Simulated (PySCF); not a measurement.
Gas-phase reaction: 2 SnI₂ + SnO₂ → SnI₄ + 2 SnO

Energies from PySCF, thermal terms from the rigid-rotor harmonic-oscillator model, ideal gas at 1 bar. † marks an energy on the PBE0/def2-TZVP geometry and frequencies; other levels use their own. MP2 freezes the core. All species are closed-shell singlets. I, Sn: scalar-relativistic def2 core potential, no spin-orbit coupling. SnO₂: computed as isolated molecules; such fragments, hydroxides, amides, oligomers or adducts are transient or little studied in the gas. MP2 isn't extrapolated to the basis-set limit.

```json
[
 {"level": "BLYP/def2-TZVP†", "ΔH°(298 K), kJ": "-32"},
 {"level": "HF/def2-TZVP†", "ΔH°(298 K), kJ": "[?]"},
 {"level": "M06-2X/def2-TZVP†", "ΔH°(298 K), kJ": "-53"},
 {"level": "MP2/def2-SVP†", "ΔH°(298 K), kJ": "[?]"},
 {"level": "MP2/def2-TZVPP†", "ΔH°(298 K), kJ": "-121"},
 {"level": "PBE/def2-SVP", "ΔH°(298 K), kJ": "[?]"},
 {"level": "PBE0/def2-QZVP†", "ΔH°(298 K), kJ": "-51"},
 {"level": "r2SCAN/def2-TZVP†", "ΔH°(298 K), kJ": "[?]"},
 {"level": "ωB97M-V/def2-TZVP†", "ΔH°(298 K), kJ": "-84"},
 {"level": "ωB97X-V/def2-TZVP†", "ΔH°(298 K), kJ": "-84"}
]
```

Question: Complete the blanks.

Answer: 
- HF/def2-TZVP†, ΔH°(298 K), kJ: -56
- MP2/def2-SVP†, ΔH°(298 K), kJ: -150
- PBE/def2-SVP, ΔH°(298 K), kJ: -45
- r2SCAN/def2-TZVP†, ΔH°(298 K), kJ: -50
